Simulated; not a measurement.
```
MgS
1.0
    3.27541     0.00000     0.00000
    0.00000     3.27541     0.00000
    0.00000     0.00000     3.27541
Mg S
1 1
Direct
  0.00000   0.00000   0.00000
  0.50000   0.50000   0.50000
```

Q: Compute the reciprocal basis b1, b2, b3 (a_i·b_j = 2π δ_ij).

A: rows in 1/Å:
```
1.9183  0.0000  0.0000
0.0000  1.9183  0.0000
0.0000  0.0000  1.9183
```

Zone volume 7.059 Å⁻³.

Q: How many irreducible k-points remain of a Γ-centred 10×10×10 mesh, with time reversal?

A: 56 of 1000.

Cell and atoms are relaxed ones (PBE, not spin-polarised, no dispersion term). The cell is a decorated prototype, which may or may not be a known phase. (spglib and pymatgen; tolerance 0.01 Å.)
